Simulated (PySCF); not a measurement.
C3H10N2Si, SMILES NC/C=N/C[SiH3].

Geometry: B3LYP-D3(BJ)/def2-SVP. The structure was generated by enumeration; whether it is a known compound was not checked. Other conformers were not sampled.

Method: TDA-LC-ωPBE/def2-SVPD (PySCF).

Vertical excitations. 

Computed UV-visible absorptions:
| state | energy (eV) | λ (nm) | f | main pairs |
|---|---|---|---|---|
| S1 | 5.29 | 234 | 0.003 | HOMO−1→LUMO 48 %, HOMO→LUMO 33 % |
| S2 | 6.75 | 184 | 0.042 | HOMO→LUMO 45 %, HOMO−1→LUMO 33 % |
| S3 | 7.48 | 166 | 0.421 | HOMO−2→LUMO 58 %, HOMO→LUMO+3 9 % |
| S4 | 7.60 | 163 | 0.057 | HOMO→LUMO+3 26 %, HOMO−2→LUMO 17 %, HOMO−1→LUMO+3 16 %, HOMO−2→LUMO+3 6 % |
| S5 | 8.02 | 155 | 0.036 | HOMO→LUMO+1 25 %, HOMO−1→LUMO+1 19 %, HOMO→LUMO+2 16 %, HOMO−1→LUMO+2 14 % |
| S6 | 8.32 | 149 | 0.016 | HOMO−2→LUMO+1 43 %, HOMO−2→LUMO+2 20 %, HOMO−1→LUMO+1 10 %, HOMO−1→LUMO+2 7 % |
| T1 | 4.36 | 284 | 0 | HOMO→LUMO 39 %, HOMO−1→LUMO 38 % |
| T2 | 4.60 | 270 | 0 | HOMO−2→LUMO 54 %, HOMO−1→LUMO 12 % |
Triplets are in the Tamm–Dancoff approximation.
